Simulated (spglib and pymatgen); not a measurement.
```cif
data_Ce4In8Rh4
_chemical_formula_sum 'Ce4 In8 Rh4'
_space_group_name_H-M_alt 'Cmcm'
_space_group_IT_number 63
_space_group_name_Hall '-C 2c 2'
_cell_length_a 4.42193
_cell_length_b 10.06195
_cell_length_c 8.21319
_cell_angle_alpha 90.000
_cell_angle_beta 90.000
_cell_angle_gamma 90.000
loop_
_atom_site_label
_atom_site_type_symbol
_atom_site_symmetry_multiplicity
_atom_site_Wyckoff_symbol
_atom_site_fract_x
_atom_site_fract_y
_atom_site_fract_z
_atom_site_occupancy
Ce1 Ce 4 c 0.00000 0.06584 0.25000 1
In1 In 8 f 0.00000 0.35663 0.05026 1
Rh1 Rh 4 c 0.00000 0.21385 0.75000 1
```

Task: List the strongest reflections for Mo Kα radiation (λ = 0.71073 Å).

Result: Simulated powder pattern, Mo Kα, λ = 0.71073 Å (kinematic, ideal powder, no thermal factors, no anomalous dispersion; the 30 strongest lines at most, above 1 %, up to 2θ = 45°):

```
2θ (°)  d (Å)  I/Imax (%)          hkl
------  -----  ----------  -----------
14.16   2.883         100        (112)
15.28   2.672          21        (130)
16.08   2.541          60        (131)
16.24   2.515         6.0        (040)
16.99   2.405          53  (041)+(023)
18.03   2.268          29        (113)
18.26   2.240          27        (132)
18.50   2.211          40        (200)
19.07   2.145          16        (042)
19.93   2.053          14        (004)
21.42   1.912         8.0        (133)
22.38   1.831         5.8  (114)+(150)
25.22   1.628          35  (241)+(223)
26.46   1.553         7.8        (062)
26.69   1.540          12        (242)
27.00   1.522          20  (153)+(115)
27.32   1.505          11        (204)
29.42   1.399          17        (135)
29.95   1.375         8.9        (045)
29.97   1.374          12        (312)
30.14   1.367          19  (170)+(154)
30.96   1.332         9.0        (331)
32.48   1.271         8.2        (262)
35.43   1.168          10        (245)
36.40   1.138         8.7        (174)
38.03   1.091         6.8  (353)+(315)
39.31   1.056         5.3        (282)
39.85   1.043         6.5        (335)
40.40   1.029         7.1  (370)+(354)
41.44   1.004         7.1  (441)+(423)
```

Structure: Materials Project mp-1206576, relaxed with DFT. Analysis: spglib and pymatgen, 0.01 Å.
